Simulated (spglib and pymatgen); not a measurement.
# VW3 in Fm-3m

Space group Fm-3m (No. 225); a = 6.2502 Å, b = 6.2502 Å, c = 6.2502 Å, α = 90.00°, β = 90.00°, γ = 90.00°

```
atom  site  symmetry       x       y       z
----  ----  --------  ------  ------  ------
V       4a      m-3m  0.0000  0.0000  0.0000
W       8c      -43m  0.2500  0.2500  0.2500
W       4b      m-3m  0.5000  0.5000  0.5000
```

All W atoms are moved by 0.15 Å along [010], the rest is kept.

Problem. Which space group has the crystal after this change?

Solution. Tetragonal, point group 4mm (order 8, from 48), Pearson symbol tI8. (No energy is implied.) Sites in one of the equivalent settings:

Space group I4mm (No. 107); a = b = 4.4196 Å, c = 6.2502 Å, α = β = γ = 90.00°

| atom | site | symmetry | x | y | z |
|---|---|---|---|---|---|
| V | 2a | 4mm | 0.0000 | 0.0000 | 0.0000 |
| W | 4b | 2mm. | 0.0000 | 0.5000 | 0.2740 |
| W | 2a | 4mm | 0.0000 | 0.0000 | 0.5240 |

Coordinates from mp-1187702 of the Materials Project (computed, not measured). (spglib and pymatgen; tolerance 0.01 Å.)
